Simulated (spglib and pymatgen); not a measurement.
## ZrGa$_{3}$ in I4/mmm

Space group I4/mmm (No. 139); a = b = 3.8862 Å, c = 9.1006 Å, α = β = γ = 90.00°

| atom | site | symmetry | x | y | z |
|---|---|---|---|---|---|
| Zr | 2a | 4/mmm | 0.0000 | 0.0000 | 0.0000 |
| Ga | 4d | -4m2 | 0.0000 | 0.5000 | 0.2500 |
| Ga | 2b | 4/mmm | 0.0000 | 0.0000 | 0.5000 |

Q: Describe the stacking of atomic layers parallel to (110) and the surface mesh of an ideal cut.

A: Surface mesh 5.316 Å × 5.316 Å, angle 117.7°, area 25.01 Å². The stacking repeats (up to a lateral shift) every 2.748 Å. Layers (atoms within 0.1 Å grouped), per mesh:

```
layer  height (Å)  atoms  gap to next (Å)
-----  ----------  -----  ---------------
1            0.00    Ga2             1.37
2            1.37  Ga Zr             1.37
```

The structure is the DFT-relaxed one (GGA, GGA+U or r2SCAN) of Materials Project entry mp-30685. Analysis: spglib and pymatgen, 0.01 Å.
